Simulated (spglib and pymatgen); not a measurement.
NaEuNb₂O₆: a form to analyse

Space group Fm-3m (No. 225); a = 8.107 Å, b = 8.107 Å, c = 8.107 Å, α = 90.00°, β = 90.00°, γ = 90.00°

```tsv
atom	site	symmetry	x	y	z
Na	4a	m-3m	0.0000	0.0000	0.0000
Eu	4b	m-3m	0.5000	0.5000	0.5000
Nb	8c	-43m	0.2500	0.2500	0.2500
O	24d	m.mm	0.0000	0.2500	0.2500
```

List the spots of the zero-order Laue zone for the beam along [010].

one of each Friedel pair, out to 0.74 1/Å (kinematic intensities, thin crystal, no double diffraction; above 0.5 % of the strongest):

```
hkl     g (1/Å)  d (Å)  I (%)
------  -------  -----  -----
200       0.247  4.054    7.1
002       0.247  4.054    7.1
202       0.349  2.866     60
2 0 -2    0.349  2.866     60
400       0.493  2.027    100
004       0.493  2.027    100
402       0.552  1.813    2.6
4 0 -2    0.552  1.813    2.6
204       0.552  1.813    2.6
2 0 -4    0.552  1.813    2.6
404       0.698  1.433     50
4 0 -4    0.698  1.433     50
600       0.740  1.351    1.2
006       0.740  1.351    1.2
```

Coordinates from mp-1519267 of the Materials Project (computed, not measured). (spglib and pymatgen; tolerance 0.01 Å.)
